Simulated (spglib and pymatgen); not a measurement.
Total pair distribution g(r) of the ideal crystal, all pairs weighted alike, broadened by a Gaussian of σ = 0.08 Å:

```
r (Å) | g(r)
      2.0 |  0.00
      2.1 |  0.06
      2.2 | ####### 0.83
      2.3 | ####################### 2.84
      2.4 | ############################ 3.44
      2.5 | ###################### 2.65
      2.6 | ########### 1.34
      2.7 | ############### 1.81
      2.8 | ################### 2.32
      2.9 | ######## 0.97
      3.0 | # 0.10
      3.1 |  0.00
      3.2 |  0.00
      3.3 |  0.00
      3.4 |  0.00
      3.5 |  0.02
      3.6 | ## 0.24
      3.7 | ###### 0.77
      3.8 | ############### 1.87
      3.9 | ######################## 2.85
      4.0 | ############### 1.84
      4.1 | ####### 0.82
      4.2 | ### 0.36
      4.3 | # 0.09
      4.4 | #### 0.48
      4.5 | #################### 2.41
      4.6 | ############################## 3.64
      4.7 | ##################### 2.52
      4.8 | ############ 1.44
      4.9 | #### 0.51
      5.0 | # 0.12
      5.1 |  0.03
      5.2 |  0.02
      5.3 | # 0.17
      5.4 | #### 0.48
      5.5 | #### 0.53
      5.6 | #### 0.51
      5.7 | #### 0.44
      5.8 | #### 0.44
      5.9 | ####### 0.82
      6.0 | ############### 1.86
```

Q: To which candidate does the pair distribution belong?
A) EuTiO3, Pm-3m (No. 221), a = b = c = 3.9039 Å, α = β = γ = 90.00°
B) LaOF, P4/nmm, origin choice 1 (No. 129), a = b = 4.0692 Å, c = 5.8139 Å, α = β = γ = 90.00°
C) EuOF, R-3m, hexagonal axes (No. 166), a = b = 3.9080 Å, c = 19.2635 Å, α = β = 90.00°, γ = 120.00°
D) LaOF, R-3m, hexagonal axes (No. 166), a = b = 4.0423 Å, c = 20.1777 Å, α = β = 90.00°, γ = 120.00°

A: C, EuOF, R-3m, hexagonal axes (No. 166), a = b = 3.9080 Å, c = 19.2635 Å, α = β = 90.00°, γ = 120.00°

Other candidates: LaOF, DFT-relaxed, Materials Project mp-7100; LaOF, DFT-relaxed, Materials Project mp-8111; EuTiO3, DFT-relaxed, Materials Project mp-22246.

Coordinates from mp-22338 of the Materials Project (computed, not measured). By spglib and pymatgen, symprec 0.01 Å.
